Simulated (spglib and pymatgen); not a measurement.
Space group C2/c (No. 15); a = 13.5539 Å, b = 7.6179 Å, c = 21.2899 Å, α = γ = 90.00°, β = 101.95°

| atom | site | symmetry | x | y | z |
|---|---|---|---|---|---|
| Rb | 8f | 1 | 0.2037 | 0.4710 | 0.0939 |
| Ag | 4e | 2 | 0.0000 | 0.0155 | 0.7500 |
| Au | 8f | 1 | 0.4048 | 0.0035 | 0.1983 |
| Au | 4a | -1 | 0.0000 | 0.0000 | 0.0000 |
| I | 8f | 1 | 0.3290 | 0.2638 | 0.2511 |
| I | 8f | 1 | 0.1912 | 0.0317 | 0.5632 |
| I | 8f | 1 | 0.0352 | 0.2309 | 0.3558 |
| I | 8f | 1 | 0.4498 | 0.2242 | 0.0646 |

### Question
Which reflections appear in the electron diffraction pattern down [210]?

### Answer
one of each Friedel pair, out to 0.48 1/Å (kinematic intensities, thin crystal, no double diffraction; above 0.5 % of the strongest):

```csv
hkl,g (1/Å),d (Å),I (%)
002,0.096,10.414,1.2
004,0.192,5.207,14
006,0.288,3.471,100
008,0.384,2.604,2.7
0 0 10,0.480,2.083,19
```

Structure: Materials Project mp-570536, relaxed with DFT. Worked out with spglib and pymatgen to 0.01 Å.
